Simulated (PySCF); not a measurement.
Gas-phase reaction: SnCl₄ + 3 F ⇌ SnF₃ + 4 Cl

Computed with PySCF and rigid-rotor harmonic-oscillator thermochemistry at 1 bar. † marks an energy on the PBE0/def2-TZVP geometry and frequencies. MP2 and CCSD(T) freeze the core. Open shells (unrestricted): F (multiplicity 2, electronic degeneracy 6), SnF₃ (multiplicity 2), Cl (multiplicity 2, electronic degeneracy 6); the rest are closed-shell singlets. Spin-orbit splitting is ignored; it lowers the true energy and changes the entropy of F, Cl. B3LYP is the form with VWN-RPA correlation. Sn: scalar-relativistic def2 core potential, no spin-orbit coupling. SnF₃: computed as isolated molecules; such fragments, hydroxides, amides, oligomers or adducts are transient or little studied in the gas. MP2 isn't extrapolated to the basis-set limit; its ΔH°(298 K) is 13.8 kJ in def2-SVP and 38.1 kJ in def2-TZVPP. CCSD(T) isn't extrapolated to the basis-set limit; its ΔH°(298 K) is 48.2 kJ in def2-SVP and 48.3 kJ in def2-TZVPP. The harmonic model lacks anharmonicity and excited electronic states, which grow with temperature; levels with a mode under 35 cm⁻¹ are left out. Soft modes under 120 cm⁻¹ make the harmonic entropy rough for SnCl₄.

ΔH° and ΔS° at 298 K: B3LYP/def2-TZVP† -6 kJ, 140 J/K; CCSD(T)/def2-TZVPP† 48 kJ, 140 J/K; HF/def2-TZVP† 124 kJ, 140 J/K; MP2/def2-SVP† 14 kJ, 140 J/K.

With the heat capacities included, give log10 K (1 bar) at 600, 1000, 1400, 1600, 2500 K from B3LYP/def2-TZVP†, CCSD(T)/def2-TZVPP†, HF/def2-TZVP†, MP2/def2-SVP†.


```tsv
T (K)	B3LYP/def2-TZVP†	CCSD(T)/def2-TZVPP†	HF/def2-TZVP†	MP2/def2-SVP†
600	7.7	3.0	-3.6	6.0
1000	7.4	4.6	0.6	6.4
1400	7.2	5.2	2.4	6.5
1600	7.2	5.4	3.0	6.5
2500	7.0	5.9	4.3	6.6
```
